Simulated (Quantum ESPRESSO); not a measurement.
The steps of a band-structure calculation for CoPt (P4/mmm, 2 atoms in the cell) with Quantum ESPRESSO.

Level of theory: PBEsol, PSlibrary ultrasoft (PBE) pseudopotentials (plane waves; Quantum ESPRESSO).

Step 1 (scf):

```fortran
&CONTROL
    calculation = 'scf',
    outdir = './work',
    pseudo_dir = './',
    tprnfor = .true.,
    tstress = .true.,
/
&SYSTEM
    ibrav = 0,
    nat = 2,
    ntyp = 2,
    ecutwfc = 50,
    ecutrho = 500,
    occupations = 'smearing',
    smearing = 'marzari-vanderbilt',
    degauss = 0.019992,
    nspin = 2,
    starting_magnetization(1) = 0.333,
    starting_magnetization(2) = 0.100,
    input_dft = 'pbesol',
/
&ELECTRONS
    conv_thr = 1.0d-10,
    mixing_beta = 0.5,
/
ATOMIC_SPECIES
Co    58.9332  Co.pbe-n-rrkjus_psl.1.0.0.UPF
Pt   195.0840  Pt.pbe-n-rrkjus_psl.1.0.0.UPF
CELL_PARAMETERS {angstrom}
   2.69928300     0.00000000     0.00000000
   0.00000000     2.69928300     0.00000000
   0.00000000     0.00000000     3.75502200
ATOMIC_POSITIONS {bohr}
Co    0.00000000    0.00000000    0.00000000
Pt    2.55045280    2.55045280    3.54798159
K_POINTS {automatic}
6 6 4  0 0 0
```

Step 2 (bands):

```fortran
&CONTROL
    calculation = 'bands',
    outdir = './work',
    pseudo_dir = './',
    verbosity = 'high',
/
&SYSTEM
    ibrav = 0,
    nat = 2,
    ntyp = 2,
    ecutwfc = 50,
    ecutrho = 500,
    occupations = 'smearing',
    smearing = 'marzari-vanderbilt',
    degauss = 0.019992,
    nbnd = 17,
    nspin = 2,
    starting_magnetization(1) = 0.333,
    starting_magnetization(2) = 0.100,
    input_dft = 'pbesol',
/
&ELECTRONS
    conv_thr = 1.0d-10,
    startingwfc = 'random',
    diago_thr_init = 1.0d-6,
    diagonalization = 'cg',
/
ATOMIC_SPECIES
Co    58.9332  Co.pbe-n-rrkjus_psl.1.0.0.UPF
Pt   195.0840  Pt.pbe-n-rrkjus_psl.1.0.0.UPF
CELL_PARAMETERS {angstrom}
   2.69928300     0.00000000     0.00000000
   0.00000000     2.69928300     0.00000000
   0.00000000     0.00000000     3.75502200
ATOMIC_POSITIONS {bohr}
Co    0.00000000    0.00000000    0.00000000
Pt    2.55045280    2.55045280    3.54798159
K_POINTS {crystal_b}
12
  0.00000000   0.00000000   0.00000000  12  ! G
  0.00000000   0.50000000   0.00000000  12  ! X
  0.50000000   0.50000000   0.00000000  16  ! M
  0.00000000   0.00000000   0.00000000   8  ! G
  0.00000000   0.00000000   0.50000000  12  ! Z
  0.00000000   0.50000000   0.50000000  12  ! R
  0.50000000   0.50000000   0.50000000  16  ! A
  0.00000000   0.00000000   0.50000000   1  ! Z
  0.00000000   0.50000000   0.00000000   8  ! X
  0.00000000   0.50000000   0.50000000   1  ! R
  0.50000000   0.50000000   0.00000000   8  ! M
  0.50000000   0.50000000   0.50000000   1  ! A
```

Step 3 (bands.x):

```fortran
&BANDS
    outdir = './work',
    filband = 'bands.dat',
    lsym = .false.,
/
```

Output of bands (abridged):

```
     file Co.pbe-n-rrkjus_psl.1.0.0.UPF: wavefunction(s)  3D renormalized
     file Pt.pbe-n-rrkjus_psl.1.0.0.UPF: wavefunction(s)  6S renormalized

     Atomic positions and unit cell read from directory:
     ./work/pwscf.save/

     Message from routine setup:
     using ibrav=0 with symmetry is DISCOURAGED, use correct ibrav instead
     G-vector sticks info
     --------------------
   [... lines left out ...]
     unit-cell volume          =     184.6316 (a.u.)^3
     atomic species   magnetization
   [... lines left out ...]

     The potential is recalculated from file :
     ./work/pwscf.save/charge-density

     Band Structure Calculation
     CG style diagonalization

     ethr =  1.00E-06,  avg # of iterations = 54.3

     End of band structure calculation

 ------ SPIN UP ------------

          k = 0.0000 0.0000 0.0000 (  1083 PWs)   bands (ev):

     5.4253   8.9024   8.9458  11.8029  11.8030  12.1104  13.1361  13.3199
    14.6887  14.6887  14.7124  17.1156  24.3807  27.1276  27.1276  33.2558
    33.9514

          k = 0.0000 0.0417 0.0000 (  1081 PWs)   bands (ev):

     5.4716   8.9278   8.9778  11.7833  11.8155  12.1225  13.1259  13.3197
    14.5149  14.6695  14.6782  17.3318  24.3565  26.8418  27.2108  33.2922
    33.9922

   [... 105 blocks of this kind left out ...]

 ------ SPIN DOWN ----------

          k = 0.0000 0.0000 0.0000 (  1083 PWs)   bands (ev):

     5.5084   9.3158   9.3233  12.8182  12.8182  13.8082  14.4698  14.9681
    15.8825  16.2221  16.2221  17.2096  24.9426  27.3101  27.3101  33.1701
    34.4724

          k = 0.0000 0.0417 0.0000 (  1081 PWs)   bands (ev):

     5.5546   9.3356   9.3625  12.7752  12.8316  13.8199  14.4422  14.9677
    15.8522  15.9337  16.2104  17.5618  24.9114  27.0457  27.3976  33.2117
    34.4867

   [... 105 blocks of this kind left out ...]
```

Output of bands.x (abridged):

```
     Reading xml data from directory:

     ./work/pwscf.save/
     file Co.pbe-n-rrkjus_psl.1.0.0.UPF: wavefunction(s)  3D renormalized
     file Pt.pbe-n-rrkjus_psl.1.0.0.UPF: wavefunction(s)  6S renormalized

     G-vector sticks info
     --------------------
     sticks:   dense  smooth     PW     G-vecs:    dense   smooth      PW
     Sum        1041     421    137                34787     8819    1635

     Reading collected, re-writing distributed wavefunctions
     high-symmetry point:  0.0000 0.0000 0.0000   x coordinate   0.0000
     high-symmetry point:  0.0000 0.5000 0.0000   x coordinate   0.5000
     high-symmetry point:  0.5000 0.5000 0.0000   x coordinate   1.0000
     high-symmetry point:  0.0000 0.0000 0.0000   x coordinate   1.7071
     high-symmetry point:  0.0000 0.0000 0.3594   x coordinate   2.0665
     high-symmetry point:  0.0000 0.5000 0.3594   x coordinate   2.5665
     high-symmetry point:  0.5000 0.5000 0.3594   x coordinate   3.0665
     high-symmetry point:  0.0000 0.0000 0.3594   x coordinate   3.7736
     high-symmetry point:  0.0000 0.5000 0.0000   x coordinate   3.7736
     high-symmetry point:  0.0000 0.5000 0.3594   x coordinate   4.1331
     high-symmetry point:  0.5000 0.5000 0.0000   x coordinate   4.1331
     high-symmetry point:  0.5000 0.5000 0.3594   x coordinate   4.4925

     Plottable bands (eV) written to file bands.dat.gnu
     Bands written to file bands.dat

   JOB DONE.
```

The starting cell comes from a database of computed structures (which also holds hypothetical and non-ambient phases and stackings), without a prior relaxation at this level. Its lattice was rescaled by a random factor within 2.5 % of one. Spin-orbit coupling is off. The magnetic order is the one reached from the typed start; others were not searched systematically.
